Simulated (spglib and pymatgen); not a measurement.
Space group Fd-3m, origin choice 1 (No. 227); a = b = c = 11.7366 Å, α = β = γ = 90.00°

```tsv
atom	site	symmetry	x	y	z
Y	16c	.-3m	0.1250	0.1250	0.1250
Cd	8b	-43m	0.5000	0.5000	0.5000
Se	32e	.3m	0.3685	0.3685	0.3685
```

**Question.** How many optical modes are there at Γ, of which symmetry, and which show in IR and Raman spectra?

**Answer.** Point group m-3m, 14 atoms in the primitive cell, 42 modes. Γ = A1g + Eg + T1g + 3T2g + 2A2u + 2Eu + 5T1u + 2T2u. Acoustic: T1u. IR active: 4T1u. Raman active: A1g + Eg + 3T2g. Silent: T1g + 2A2u + 2Eu + 2T2u. (Labels as in phonopy's character tables, standard setting.)

**Question.** Can this crystal be polar, piezoelectric or chiral, and how many independent tensor components has it?

**Answer.** 
```
Property                                                                                Value
------------------------  -------------------------------------------------------------------
Point group                                                                              m-3m
Centre of inversion                                                                       yes
Chiral (Sohncke) group                                                                     no
Spontaneous polarisation                                                            forbidden
Dielectric tensor                                       1 independent; non-zero ε11, ε22, ε33
Piezoelectric tensor                                                                 all zero
Elastic tensor            3 independent; non-zero C11, C12, C13, C22, C23, C33, C44, C55, C66
```

(Cartesian frame: a along x, b in the xy plane; Voigt indices.)

Structure: Materials Project mp-1104125, relaxed with DFT. Analysis: spglib and pymatgen, 0.01 Å.
